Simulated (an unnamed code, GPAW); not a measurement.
## A C8 chain between two In chains: relaxation, then transmission at several levels

Wanted: T(E) of a C8 chain between two In chains at a relaxed geometry in two programs, beside the unrelaxed structure.

Method: unnamed-code plane waves; relaxation of the junction with the lead ends held, in the first sound run; inputs show where later runs differ, in GPAW 26.7.0 and the unnamed code.

## Step 1: Starting point

The cell holds 20 atoms: 12 In and 8 C. Its edges and angles: a = 9.000 Å, b = 9.000 Å, c = 45.481 Å, α = 90.0°, β = 90.0°, γ = 90.0°. Regions: left lead, 6 atoms (6 In); channel, 8 atoms (8 C); right lead, 6 atoms (6 In). Vacuum lies along a and b. The structure is stacked along c, and the current runs across the ab planes.

## Step 2: Relaxation

Transmission follows bond lengths closely, so the atoms between the held lead ends are relaxed first, from a slightly shaken start that lets symmetry break.

input.yaml

```yaml
crystal:
  lattice:
    - [9.0, 0.0, 0.0]
    - [0.0, 9.0, 0.0]
    - [0.0, 0.0, 45.4814]
  atoms:
    - { symbol: In, position: [0.5, 0.5, 0.0324308399] }
    - { symbol: In, position: [0.5, 0.5, 0.0972925196] }
    - { symbol: In, position: [0.5, 0.5, 0.1621541993] }
    - { symbol: In, position: [0.5, 0.5, 0.227015879] }
    - { symbol: In, position: [0.4988011051, 0.5040122503, 0.2927989473] }
    - { symbol: In, position: [0.5010574531, 0.5013804473, 0.3564163264] }
    - { symbol: C, position: [0.496952931, 0.4969987979, 0.4010594894] }
    - { symbol: C, position: [0.5030973494, 0.4998123603, 0.4288467016] }
    - { symbol: C, position: [0.4978667652, 0.4963739426, 0.4574318595] }
    - { symbol: C, position: [0.4971947694, 0.501997189, 0.4852808665] }
    - { symbol: C, position: [0.4984774279, 0.4992024053, 0.5137898116] }
    - { symbol: C, position: [0.5041022748, 0.4959452819, 0.5418032746] }
    - { symbol: C, position: [0.5071232505, 0.4914960325, 0.5703098676] }
    - { symbol: C, position: [0.4975876467, 0.5003885055, 0.5971507849] }
    - { symbol: In, position: [0.4992157351, 0.4999052411, 0.6433732397] }
    - { symbol: In, position: [0.4920387557, 0.5021547854, 0.709175752] }
    - { symbol: In, position: [0.5, 0.5, 0.772984121] }
    - { symbol: In, position: [0.5, 0.5, 0.8378458007] }
    - { symbol: In, position: [0.5, 0.5, 0.9027074804] }
    - { symbol: In, position: [0.5, 0.5, 0.9675691601] }
kpoints:
  mp_grid: { grid: [1, 1, 2] }
hamiltonian:
  xc: pbe
scf:
  occupations: { method: fermi_dirac, width: 0.1 }
relax:
  f_tol: 0.03
  max_steps: 80
  constraints: [{ sites: [0, 1, 2, 3, 16, 17, 18, 19] }]
```

Command:

```console
$ dft run input.yaml --threads 4 --pin off --max-ram 8192MiB --backend cpu --events-out ev --progress --plain --runs-dir out
```

Numbers of over 12 decimals in the logs are rounded to 6 here.

Output:

```text
Engine: dft, x86_64-unknown-linux-gnu
Pseudopotentials: kind: paw
Pseudopotential: In, paw, valence charge 13, recommended cutoff 420 eV (normal), In.paw
Pseudopotential: C, paw, valence charge 4, recommended cutoff 420 eV (normal), C.paw
Functional definition: PBE
  parameter kappa = 0.804
  parameter beta = 0.066725
  exchange = pbe_x(kappa = kappa, mu = beta*pi^2/3)
  correlation = pbe_c(beta = beta)
Crystal: 20 atoms, lattice volume = 3683.993 Å³
Basis set: ecut = 420 eV, 71941 PW (Γ), exchange–correlation on 128×128×640 points (8 copies of the dense FFT grid, shifted against one another)
Bands: 114, of which v1, the nominal top of the filled ones, is band 94 counted from 1 (93 counted from 0)
Symmetry: 1 space group operations
Space group: P1 (ITA 1), of the structure as read, at distance tolerance 1.5e-4 Å
k-points: 2
Non-local potential: In, projectors of the file, l = 0: 2, l = 1: 2, l = 2: 2, l = 3: 2
Non-local potential: C, projectors of the file, l = 0: 2, l = 1: 2, l = 2: 1
PAW form: soft (Blöchl's): semilocal exchange-correlation on the pseudo side does not see the compensation charge
PAW one-centre angular grid: In, 590 points (default); XC on 64 Gauss nodes
PAW one-centre angular grid: C, 110 points (default); XC on 64 Gauss nodes
Initial density: superposition of atomic densities (neutral atoms: chi_scale 0, normalization atom), corrected by the library's trained network
Initial wavefunctions: pseudopotential atomic-orbital guess
Functional: x = pbe(κ = 0.804, μ = 0.219515), c = pbe(β = 0.066725)
SCF iter   1: F=—  HF=-69158.087775 eV  |F-HF|=—  |Δ(HF+E_count)|=         —  Δρ=2.26e-3  dr2=1.56e0  ethr=1.77e-3  ⟨swp⟩=6.0  Hψ=980  notcnv=0
preconditioner: auto → LDOS  [metal: Δε(μ)=0.077 eV  Ē_g=12.712 eV  σ=0.100 eV  W_gap=0.19  n_scr=308 (ndim 8)  ℏωp=8.3 eV  f_vac=0.731  D(μ)=27.34/eV (n_scr^D=104)  β→1.0]
SCF iter   2: F=—  HF=-69158.028545 eV  |F-HF|=—  |Δ(HF+E_count)|=   5.92e-2  Δρ=1.60e-3  dr2=2.44e-1  ethr=8.27e-4  ⟨swp⟩=3.0  Hψ=504  notcnv=0
SCF iter   3: F=—  HF=-69158.006980 eV  |F-HF|=—  |Δ(HF+E_count)|=   2.16e-2  Δρ=7.11e-4  dr2=5.55e-2  ethr=1.30e-4  ⟨swp⟩=2.0  Hψ=456  notcnv=0
SCF iter   4: F=—  HF=-69157.998222 eV  |F-HF|=—  |Δ(HF+E_count)|=   8.76e-3  Δρ=2.62e-4  dr2=1.20e-2  ethr=2.95e-5  ⟨swp⟩=2.0  Hψ=414  notcnv=0
SCF iter   5: F=—  HF=-69157.997610 eV  |F-HF|=—  |Δ(HF+E_count)|=   6.12e-4  Δρ=1.38e-4  dr2=2.30e-3  ethr=6.38e-6  ⟨swp⟩=2.0  Hψ=286  notcnv=0
SCF iter   6: F=—  HF=-69157.997354 eV  |F-HF|=—  |Δ(HF+E_count)|=   2.56e-4  Δρ=5.80e-5  dr2=3.25e-4  ethr=1.22e-6  ⟨swp⟩=2.0  Hψ=422  notcnv=0
SCF iter   7: F=—  HF=-69157.997351 eV  |F-HF|=—  |Δ(HF+E_count)|=   3.44e-6  Δρ=2.23e-5  dr2=6.26e-5  ethr=1.73e-7  ⟨swp⟩=2.0  Hψ=338  notcnv=0
SCF iter   8: F=-69157.997348 eV  HF=-69157.997353 eV  |F-HF|=4.65e-6  |Δ(HF+E_count)|=   2.30e-6  Δρ=1.11e-5  dr2=1.06e-5  ethr=1.20e-8  ⟨swp⟩=5.0  Hψ=857  notcnv=0
SCF 1 converged in 8 iterations: F = -69157.997348 eV  dr2 = 1.06e-5
  greatest PAW one-centre occupation: 0.983 electrons in one spin orbital (limit 2), on the In atom at site 14 (counted from 0), in its partial waves of l = 2
relax step   1: F+E_penalty+E_count = -69157.99734842 eV  Δ(F+E_penalty+E_count) = +0.000e0 eV  max|allowed force component| = 3.476e0 eV/Å  Δτ_max = 0.0000 Å  (8 SCF iters, dr2 threshold 2.25e-5 eV, accepted)
Initial density: handed on by an earlier stage of this run
Initial wavefunctions: those handed on with the density
iter 1 solved again at ethr=8.85e-5 eV; its pass at ethr=3.10e-3 eV (dr2=1.66e-1 eV) is discarded
SCF iter   1: F=—  HF=-69158.179338 eV  |F-HF|=—  |Δ(HF+E_count)|=         —  Δρ=1.41e-3  dr2=1.49e-1  ethr=8.85e-5  ⟨swp⟩=2.0  Hψ=680  notcnv=0
preconditioner: auto → LDOS  [metal: Δε(μ)=0.081 eV  Ē_g=12.635 eV  σ=0.100 eV  W_gap=0.20  n_scr=308 (ndim 8)  ℏωp=8.3 eV  f_vac=0.728  D(μ)=27.57/eV (n_scr^D=104)  β→1.0]
SCF iter   2: F=—  HF=-69158.162313 eV  |F-HF|=—  |Δ(HF+E_count)|=   1.70e-2  Δρ=8.33e-4  dr2=4.03e-2  ethr=7.93e-5  ⟨swp⟩=3.0  Hψ=417  notcnv=0
SCF iter   3: F=—  HF=-69158.153923 eV  |F-HF|=—  |Δ(HF+E_count)|=   8.39e-3  Δρ=1.88e-4  dr2=4.17e-3  ethr=2.14e-5  ⟨swp⟩=2.0  Hψ=418  notcnv=0
SCF iter   4: F=—  HF=-69158.153618 eV  |F-HF|=—  |Δ(HF+E_count)|=   3.05e-4  Δρ=9.84e-5  dr2=1.09e-3  ethr=2.22e-6  ⟨swp⟩=2.0  Hψ=406  notcnv=0
SCF iter   5: F=—  HF=-69158.153553 eV  |F-HF|=—  |Δ(HF+E_count)|=   6.57e-5  Δρ=3.40e-5  dr2=2.23e-4  ethr=5.81e-7  ⟨swp⟩=2.0  Hψ=276  notcnv=0
SCF iter   6: F=-69158.153534 eV  HF=-69158.153555 eV  |F-HF|=2.18e-5  |Δ(HF+E_count)|=   2.64e-6  Δρ=2.04e-5  dr2=3.81e-5  ethr=5.32e-8  ⟨swp⟩=3.0  Hψ=872  notcnv=0
SCF 2 converged in 6 iterations: F = -69158.153534 eV  dr2 = 3.81e-5
relax step   2: F+E_penalty+E_count = -69158.15353358 eV  Δ(F+E_penalty+E_count) = -1.562e-1 eV  max|allowed force component| = 1.114e0 eV/Å  Δτ_max = 0.0694 Å  (6 SCF iters, dr2 threshold 1.00e-4 eV, accepted)
iter 1 solved again at ethr=2.01e-4 eV; its pass at ethr=3.10e-3 eV (dr2=3.78e-1 eV) is discarded
SCF iter   1: F=—  HF=-69158.289915 eV  |F-HF|=—  |Δ(HF+E_count)|=         —  Δρ=1.36e-3  dr2=2.02e-1  ethr=2.01e-4  ⟨swp⟩=1.0  Hψ=716  notcnv=0
preconditioner: auto → LDOS  [metal: Δε(μ)=0.091 eV  Ē_g=12.641 eV  σ=0.100 eV  W_gap=0.22  n_scr=308 (ndim 8)  ℏωp=8.3 eV  f_vac=0.728  D(μ)=27.64/eV (n_scr^D=104)  β→1.0]
SCF iter   2: F=—  HF=-69158.277436 eV  |F-HF|=—  |Δ(HF+E_count)|=   1.25e-2  Δρ=9.86e-4  dr2=5.47e-2  ethr=1.07e-4  ⟨swp⟩=2.0  Hψ=426  notcnv=0
SCF iter   3: F=—  HF=-69158.266500 eV  |F-HF|=—  |Δ(HF+E_count)|=   1.09e-2  Δρ=2.90e-4  dr2=7.57e-3  ethr=2.91e-5  ⟨swp⟩=2.0  Hψ=408  notcnv=0
SCF iter   4: F=—  HF=-69158.265483 eV  |F-HF|=—  |Δ(HF+E_count)|=   1.02e-3  Δρ=8.18e-5  dr2=1.05e-3  ethr=4.03e-6  ⟨swp⟩=2.0  Hψ=400  notcnv=0
SCF iter   5: F=—  HF=-69158.265474 eV  |F-HF|=—  |Δ(HF+E_count)|=   9.62e-6  Δρ=4.26e-5  dr2=3.02e-4  ethr=5.56e-7  ⟨swp⟩=2.0  Hψ=418  notcnv=0
SCF iter   6: F=-69158.265434 eV  HF=-69158.265477 eV  |F-HF|=4.33e-5  |Δ(HF+E_count)|=   3.43e-6  Δρ=2.91e-5  dr2=6.89e-5  ethr=4.13e-8  ⟨swp⟩=3.0  Hψ=886  notcnv=0
SCF 3 converged in 6 iterations: F = -69158.265434 eV  dr2 = 6.89e-5
relax step   3: F+E_penalty+E_count = -69158.26543377 eV  Δ(F+E_penalty+E_count) = -1.119e-1 eV  max|allowed force component| = 6.097e-1 eV/Å  Δτ_max = 0.1950 Å  (6 SCF iters, dr2 threshold 7.76e-5 eV, accepted)
[... from here on, the SCF cycles and remarks between the steps are left out ...]
relax step   4: F+E_penalty+E_count = -69158.41461100 eV  Δ(F+E_penalty+E_count) = -1.492e-1 eV  max|allowed force component| = 8.513e-1 eV/Å  Δτ_max = 0.1953 Å  (7 SCF iters, dr2 threshold 3.82e-5 eV, accepted)
relax step   5: F+E_penalty+E_count = -69158.61052622 eV  Δ(F+E_penalty+E_count) = -1.959e-1 eV  max|allowed force component| = 1.037e0 eV/Å  Δτ_max = 0.1954 Å  (6 SCF iters, dr2 threshold 1.00e-4 eV, accepted)
relax step   6: F+E_penalty+E_count = -69158.80356115 eV  Δ(F+E_penalty+E_count) = -1.930e-1 eV  max|allowed force component| = 6.942e-1 eV/Å  Δτ_max = 0.1958 Å  (7 SCF iters, dr2 threshold 1.00e-4 eV, accepted)
relax step   7: F+E_penalty+E_count = -69158.91760024 eV  Δ(F+E_penalty+E_count) = -1.140e-1 eV  max|allowed force component| = 3.301e-1 eV/Å  Δτ_max = 0.1950 Å  (7 SCF iters, dr2 threshold 1.00e-4 eV, accepted)
relax step   8: F+E_penalty+E_count = -69158.94230205 eV  Δ(F+E_penalty+E_count) = -2.470e-2 eV  max|allowed force component| = 1.534e-1 eV/Å  Δτ_max = 0.2000 Å  (8 SCF iters, dr2 threshold 2.46e-5 eV, accepted)
relax step   9: F+E_penalty+E_count = -69158.94428011 eV  Δ(F+E_penalty+E_count) = -1.978e-3 eV  max|allowed force component| = 1.436e-2 eV/Å  Δτ_max = 0.0547 Å  (7 SCF iters, dr2 threshold 5.08e-6 eV, accepted)
relax step  10: F+E_penalty+E_count = -69158.94428230 eV  Δ(F+E_penalty+E_count) = -2.186e-6 eV  max|allowed force component| = 1.365e-2 eV/Å  Δτ_max = 0.0000 Å  (5 SCF iters, accepted)
relax step  11: F+E_penalty+E_count = -69158.94482721 eV  Δ(F+E_penalty+E_count) = -5.449e-4 eV  max|allowed force component| = 2.033e-2 eV/Å  Δτ_max = 0.0402 Å  (9 SCF iters, accepted)
relax step  12: F+E_penalty+E_count = -69158.94542179 eV  Δ(F+E_penalty+E_count) = -5.946e-4 eV  max|allowed force component| = 1.601e-2 eV/Å  Δτ_max = 0.0625 Å  (9 SCF iters, accepted)
SCF iter   1: F=—  HF=-69159.012269 eV  |F-HF|=—  |Δ(HF+E_count)|=         —  Δρ=2.67e-3  dr2=1.79e-1  ethr=8.31e-4  ⟨swp⟩=4.0  Hψ=550  notcnv=0
preconditioner: auto → LDOS  [metal: Δε(μ)=0.052 eV  Ē_g=12.562 eV  σ=0.100 eV  W_gap=0.13  n_scr=308 (ndim 8)  ℏωp=8.3 eV  f_vac=0.725  D(μ)=25.85/eV (n_scr^D=96)  β→1.0]
SCF iter   2: F=—  HF=-69158.982178 eV  |F-HF|=—  |Δ(HF+E_count)|=   3.01e-2  Δρ=1.23e-3  dr2=9.17e-2  ethr=9.53e-5  ⟨swp⟩=3.0  Hψ=515  notcnv=0
SCF iter   3: F=—  HF=-69158.945732 eV  |F-HF|=—  |Δ(HF+E_count)|=   3.64e-2  Δρ=1.58e-4  dr2=1.10e-3  ethr=4.88e-5  ⟨swp⟩=3.0  Hψ=414  notcnv=0
SCF iter   4: F=—  HF=-69158.945648 eV  |F-HF|=—  |Δ(HF+E_count)|=   8.47e-5  Δρ=8.58e-5  dr2=5.15e-4  ethr=5.87e-7  ⟨swp⟩=3.0  Hψ=435  notcnv=0
SCF iter   5: F=—  HF=-69158.945577 eV  |F-HF|=—  |Δ(HF+E_count)|=   7.05e-5  Δρ=2.42e-5  dr2=3.66e-5  ethr=2.74e-7  ⟨swp⟩=2.0  Hψ=406  notcnv=0
SCF iter   6: F=—  HF=-69158.945912 eV  |F-HF|=—  |Δ(HF+E_count)|=   3.35e-4  Δρ=6.89e-6  dr2=4.16e-6  ethr=1.95e-8  ⟨swp⟩=2.0  Hψ=406  notcnv=0
SCF iter   7: F=—  HF=-69158.945913 eV  |F-HF|=—  |Δ(HF+E_count)|=   1.42e-6  Δρ=2.93e-6  dr2=8.69e-7  ethr=2.21e-9  ⟨swp⟩=2.0  Hψ=284  notcnv=0
SCF iter   8: F=—  HF=-69158.945914 eV  |F-HF|=—  |Δ(HF+E_count)|=   2.89e-7  Δρ=1.51e-6  dr2=2.25e-7  ethr=4.62e-10  ⟨swp⟩=2.5  Hψ=423  notcnv=0
SCF iter   9: F=-69158.945914 eV  HF=-69158.945914 eV  |F-HF|=2.76e-8  |Δ(HF+E_count)|=   3.58e-8  Δρ=6.65e-7  dr2=5.25e-8  ethr=5.32e-11  ⟨swp⟩=5.0  Hψ=848  notcnv=0
SCF 13 converged in 9 iterations: F = -69158.945914 eV  dr2 = 5.25e-8
relax step  13: F+E_penalty+E_count = -69158.94591358 eV  Δ(F+E_penalty+E_count) = -4.918e-4 eV  max|allowed force component| = 1.668e-2 eV/Å  Δτ_max = 0.0623 Å  (9 SCF iters, accepted)
SCF converged after 9 iterations
Free energy (F): -69158.945914 eV
Harris-Foulkes:  -69158.945914 eV  (|F-HF|=2.76e-8)
Internal energy: -69158.142871 eV  (E = F + TS)
E sigma→0 (E₀):  -69158.544392 eV
Entropy (-TS):   -0.803043 eV (-40.152 meV/atom)
Fermi energy:    -2.243208 eV
--- Per-component energies (eV) ---
  E_band       = -2586.949966
  E_kinetic    = 3572.421899
  E_local      = -37805.401867  (includes V_loc(G=0)·N_el)
  E_nonlocal   = 4610.456975
  E_hartree    = 16141.840660
  E_xc         = -2948.428487
  E_vxc        = -1634.011068  (∫ρ·V_xc dr)
  E_paw        = -50602.662040  (= ΣΔE_a)
  E_vpaw       = -3614.095514  (= ΣTr[D̂ρ^β])
  E_aug_tail   = 0.000370  (compensation charges beyond the density's cutoff)
  E_ewald      = -2126.370381
  E_smearing   = -0.803043  (= −TS)
  E_closure    = -0.000000  (closes the sum)
  Σ components = -69158.945914   (vs F -69158.945914, Δ=0.00e0)
--- Forces (eV/Å), atoms counted from 1 ---
  atom   1  In     0.00266583    -0.00048077     0.05250173
  atom   2  In     0.00719473    -0.00238226     0.13749477
  atom   3  In    -0.03890440     0.01319148     0.01921036
  atom   4  In     0.03030201    -0.01083761     0.12196110
  atom   5  In     0.00524628    -0.00061523     0.00117158
  atom   6  In    -0.00021383    -0.00109803     0.00491276
  atom   7  C     -0.00263951    -0.00290278    -0.00773088
  atom   8  C     -0.00118079     0.01153829     0.01373905
  atom   9  C     -0.00249479    -0.01593789    -0.01201850
  atom  10  C      0.00362867     0.01668057     0.01021913
  atom  11  C     -0.00717192    -0.00951998    -0.01310916
  atom  12  C      0.00092499     0.00710815     0.00588064
  atom  13  C     -0.00697564    -0.00137450    -0.00180412
  atom  14  C      0.00748319    -0.00197225    -0.00639574
  atom  15  In    -0.00144311    -0.00032041     0.00214101
  atom  16  In     0.00033480     0.00129002    -0.00087564
  atom  17  In     0.03218673    -0.01356006    -0.11672671
  atom  18  In    -0.03769351     0.01482715    -0.02194949
  atom  19  In     0.00685235    -0.00243508    -0.13691317
  atom  20  In     0.00187842    -0.00119941    -0.05163285
  max |Σ_I F_I| component: 7.59e-5 eV/Å
--- Relaxed structure (13 steps of the walk, 13 accepted, 0 SCFs on fresh bases) ---
  F+E_penalty+E_count = -69158.94591358 eV   max|allowed force component| = 1.668e-2 eV/Å
  atoms:
    - { symbol: In, position: [0.5, 0.5, 0.0324308399] }
    - { symbol: In, position: [0.5, 0.5, 0.097293] }
    - { symbol: In, position: [0.5, 0.5, 0.1621541993] }
    - { symbol: In, position: [0.5, 0.5, 0.227015879] }
    - { symbol: In, position: [0.386098, 0.540167, 0.291486] }
    - { symbol: In, position: [0.538333, 0.482696, 0.354540] }
    - { symbol: C, position: [0.478847, 0.505012, 0.401019] }
    - { symbol: C, position: [0.482059, 0.503578, 0.428504] }
    - { symbol: C, position: [0.481788, 0.503858, 0.458013] }
    - { symbol: C, position: [0.481673, 0.503512, 0.485393] }
    - { symbol: C, position: [0.481592, 0.503905, 0.514702] }
    - { symbol: C, position: [0.481152, 0.504033, 0.542082] }
    - { symbol: C, position: [0.480977, 0.504358, 0.571586] }
    - { symbol: C, position: [0.477071, 0.506102, 0.599073] }
    - { symbol: In, position: [0.539233, 0.479724, 0.645320] }
    - { symbol: In, position: [0.390715, 0.543892, 0.708394] }
    - { symbol: In, position: [0.5, 0.5, 0.772984121] }
    - { symbol: In, position: [0.5, 0.5, 0.8378458007] }
    - { symbol: In, position: [0.5, 0.5, 0.902707] }
    - { symbol: In, position: [0.5, 0.5, 0.9675691601] }
```

The job ended after 96 s (4 threads of Intel Xeon 6975P-C (Granite Rapids), shared host; peak memory 4.8 GiB; 6.1 min of CPU time).

The steps of the relaxation:

| step | energy less that of the first step (eV) | largest force component (eV/Å) |
| --- | --- | --- |
| 1 | 0.0000 | 3.4760 |
| 2 | -0.1562 | 1.1143 |
| 3 | -0.2681 | 0.6097 |
| 4 | -0.4173 | 0.8513 |
| 5 | -0.6132 | 1.0368 |
| 6 | -0.8062 | 0.6942 |
| 7 | -0.9203 | 0.3301 |
| 8 | -0.9450 | 0.1534 |
| 9 | -0.9469 | 0.0144 |
| 10 | -0.9469 | 0.0137 |
| 11 | -0.9475 | 0.0203 |
| 12 | -0.9481 | 0.0160 |
| 13 | -0.9486 | 0.0167 |

The atoms that moved most (Å):

| atom | dx | dy | dz | length |
| --- | --- | --- | --- | --- |
| In5 | -1.014 | 0.325 | -0.060 | 1.067 |
| In16 | -0.912 | 0.376 | -0.036 | 0.987 |
| In15 | 0.360 | -0.182 | 0.089 | 0.413 |
| In6 | 0.335 | -0.168 | -0.085 | 0.385 |
| C13 | -0.235 | 0.116 | 0.058 | 0.269 |
| C12 | -0.207 | 0.073 | 0.013 | 0.219 |
| C14 | -0.185 | 0.051 | 0.087 | 0.211 |
| C8 | -0.189 | 0.034 | -0.016 | 0.193 |

This step gave:

```yaml
free_energy: -69158.9459 eV
smearing_term_ts: 0.8030 eV
symmetry_operations: 1
```

The relaxation lowered the energy of the cell by 0.949 eV.

(Part 1 of 4 ends here.)

[Logs are printed without paths, hosts, clocks, repeated set-up lines and the standing remarks that a program may print on its own settings, such as how far it seeks lower states.]

[Hosts, paths, dates, database ids (printed as entryN), source tags and the programs' standing remarks are cut or masked in the printed files.]
